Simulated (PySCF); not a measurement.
C₂H₃BO₃, SMILES O=C1COB1O. Heavy atoms are numbered as in [O:1]=[C:2]1[CH2:3][O:4][B:5]1[OH:6]. Hydrogens are named by the atom that carries them.

Geometry: TPSSh-D3(BJ)/def2-SVP. The structure was generated by enumeration, and PubChem lists no compound with its InChIKey, so it may never have been made. One conformer was computed; it need not be the lowest.

Method: M06-2X/def2-TZVP run with PySCF.

ESP charges are fitted to the potential on shells at 1.4 to 2.0 van der Waals radii. Atomic charges (e), one atom of each kind:

```
atom      Mulliken    IAO  Löwdin  ESP fit
--------  --------  -----  ------  -------
O1           -0.24      ?    0.16    -0.45
C2            0.07      ?   -0.23     0.36
C3 (CH2)     -0.06  -0.10   -0.18    -0.10
O4           -0.30  -0.45    0.34    -0.34
B5            0.29      ?   -0.80     0.44
O6 (OH)      -0.39  -0.53    0.21    -0.55
H on C3       0.14   0.16    0.13     0.12
H on O6       0.35      ?    0.23     0.39
```

Task: What belongs in the gaps? (Estimate from the structure and the level; the computed values follow.)

Result: 
- O1, IAO: -0.36
- C2, IAO: 0.24
- B5, IAO: 0.49
- H on O6, IAO: 0.39

Computed Mayer and Wiberg (Löwdin basis) orders of the bonds:
```json
[
 {"bond": "O1–C2", "Mayer": "2.08", "Wiberg": "2.75"},
 {"bond": "C2–C3", "Mayer": "0.91", "Wiberg": "1.11"},
 {"bond": "C3–O4", "Mayer": "0.91", "Wiberg": "1.26"},
 {"bond": "C2–B5", "Mayer": "0.97", "Wiberg": "1.02"},
 {"bond": "O4–B5", "Mayer": "1.27", "Wiberg": "1.79"},
 {"bond": "B5–O6", "Mayer": "1.38", "Wiberg": "2.06"}
]
```
